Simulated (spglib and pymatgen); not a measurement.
**HoTlTe$_{2}$ structure problem**

```
CELL_PARAMETERS angstrom
      2.21616     1.27950     8.13439
     -2.21616     1.27950     8.13439
      0.00000    -2.55900     8.13439
ATOMIC_POSITIONS crystal
  Ho 0.00000 0.00000 0.00000
  Tl 0.50000 0.50000 0.50000
  Te 0.73733 0.73733 0.73733
  Te 0.26267 0.26267 0.26267
```

Write the same structure as an XYZ file.


```xyz
4
Lattice="2.2162 1.2795 8.1344 -2.2162 1.2795 8.1344 0.0000 -2.5590 8.1344" Properties=species:S:1:pos:R:3 pbc="T T T"
Ho     2.2162     1.2795     8.1344
Tl     0.0000     0.0000    12.2016
Te     0.0000     0.0000    17.9931
Te     0.0000     0.0000     6.4101
```

Coordinates from mp-1007663 of the Materials Project (computed, not measured). By spglib and pymatgen, symprec 0.01 Å.
